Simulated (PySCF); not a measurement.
Gas-phase reaction: 2 CH3CHF2 + F2 → 6 HF + C4H2

Computed with PySCF and rigid-rotor harmonic-oscillator thermochemistry at 1 bar. † marks an energy on the PBE0/def2-TZVP geometry and frequencies; other levels use their own. MP2 freezes the core. 6-31G* has spherical d functions here. All species are closed-shell singlets. B3LYP is the form with VWN-RPA correlation. MP2 isn't extrapolated to the basis-set limit.

| level | ΔH°(298 K), kJ |
|---|---|
| B3LYP/6-31G* | … |
| BLYP/def2-TZVP† | … |
| HF/def2-TZVP† | -128 |
| MP2/def2-SVP† | -96 |
| PBE/def2-SVP | 132 |
| PBE0/def2-SVP† | 98 |
| PBE0/def2-TZVP | … |
| r2SCAN/def2-TZVP† | -35 |
| ωB97X-V/def2-TZVP† | … |

### Question
What belongs in the gaps?

### Answer

- B3LYP/6-31G*, ΔH°(298 K), kJ: 220
- BLYP/def2-TZVP†, ΔH°(298 K), kJ: -121
- PBE0/def2-TZVP, ΔH°(298 K), kJ: -41
- ωB97X-V/def2-TZVP†, ΔH°(298 K), kJ: -6
